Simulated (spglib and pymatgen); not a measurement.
The cell below is in an arbitrary setting: basis, origin, orientation and order of atoms are not standard.

```xyz
28
Lattice="0.0000 0.0000 -8.6634 -4.3314 7.5022 0.0000 4.3314 7.5022 -8.6634" Properties=species:S:1:pos:R:3 pbc="T T T"
B     -1.3499     9.1833    -4.7759
B      2.9815     6.6825    -9.1076
W     -2.7715     5.0027    -4.7760
W      0.0719     5.0027    -4.7760
W      0.0719     3.3610    -9.1077
W     -1.3498     4.1819    -6.9419
W     -1.3498     5.8235    -9.1077
W      1.5599    10.8632    -9.1077
W     -1.3498     4.1819    -2.6102
W     -1.3498     2.5402    -4.7760
Zr    -4.0072     7.6491    -4.7760
Zr     1.2868     2.6596    -3.0864
Zr    -1.3498     7.2264    -3.0864
Zr     1.2868     5.7041    -7.4181
Zr     0.3449    13.2063   -16.0815
Zr     0.3242     8.2168    -9.1077
Zr     0.3449    10.1618    -6.4656
Zr    -1.3498    11.1163    -9.1077
Zr    -1.3498    12.2518   -13.4394
Zr    -3.0238     8.2168    -9.1077
Zr     1.2868     5.7041   -10.7973
Zr     2.9815     8.6395   -10.7973
Zr    -1.3498     7.2264    -6.4656
Zr     0.3449    13.2063   -10.7973
Zr     1.3076     7.6491   -13.4394
Zr     2.9815     8.6395   -16.0815
Zr     1.2868     2.6596    -6.4656
Zr     0.3449    10.1618   -11.7498
```

**Question.** Reduce this cell to its standard setting and name the space group.

**Answer.** Hexagonal, point group 6/mmm, Pearson symbol hP28; the primitive cell holds 28 atoms. Sites, in one of the equivalent choices of origin:

Space group P6₃/mmc (No. 194); a = 8.663 Å, b = 8.663 Å, c = 8.663 Å, α = 90.00°, β = 90.00°, γ = 120.00°

```tsv
atom	site	symmetry	x	y	z
Zr	12k	.m.	0.2029	0.4058	0.0550
Zr	6h	mm2	0.5378	0.0757	0.2500
B	2c	-6m2	0.3333	0.6667	0.2500
W	6h	mm2	0.2188	0.1094	0.2500
W	2a	-3m.	0.0000	0.0000	0.0000
```

Coordinates from mp-1192767 of the Materials Project (computed, not measured). By spglib and pymatgen, symprec 0.01 Å.
